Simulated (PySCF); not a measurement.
Gas-phase reaction: ZrCl2(OH)2 + 3 O + HCl → ZrCl3OH + 2 HO2

Energies from PySCF (xtb for GFN2), thermal terms from the rigid-rotor harmonic-oscillator model, ideal gas at 1 bar. † marks an energy on the PBE0/def2-TZVP geometry and frequencies; other levels use their own. MP2 freezes the core. Open shells (unrestricted): O (multiplicity 3, electronic degeneracy 9), HO2 (multiplicity 2); the rest are closed-shell singlets. GFN2 has no spin-polarisation term. Spin-orbit splitting is ignored; it lowers the true energy and changes the entropy of O. Zr: scalar-relativistic def2 core potential, no spin-orbit coupling. ZrCl2(OH)2, ZrCl3OH: computed as isolated molecules; such fragments, hydroxides, amides, oligomers or adducts are transient or little studied in the gas. MP2 isn't extrapolated to the basis-set limit; its ΔH°(298 K) is -408.5 kJ in def2-SVP and -468.9 kJ in def2-TZVPP. The harmonic model lacks anharmonicity and excited electronic states, which grow with temperature; levels with a mode under 35 cm⁻¹ are left out. Soft modes under 120 cm⁻¹ make the harmonic entropy rough for ZrCl2(OH)2, ZrCl3OH.

```
level               ΔE electronic, kJ  ΔH°(298 K), kJ  ΔS°(298 K), J/K  ΔG°(1200 K), kJ
------------------  -----------------  --------------  ---------------  ---------------
BLYP/def2-TZVP†                  -621            -602             -223             -313
GFN2-xTB                        -1499           -1479             -236            -1174
MP2/def2-TZVPP†                  -488            -469             -223             -180
PBE/def2-SVP                     -700            -684             -219             -401
PBE/def2-TZVP†                   -681            -661             -223             -372
ωB97M-V/def2-TZVP†               -543            -524             -223             -235
```
ΔH° is lowest at GFN2-xTB and highest at MP2/def2-TZVPP†. No reference value is set beside these.
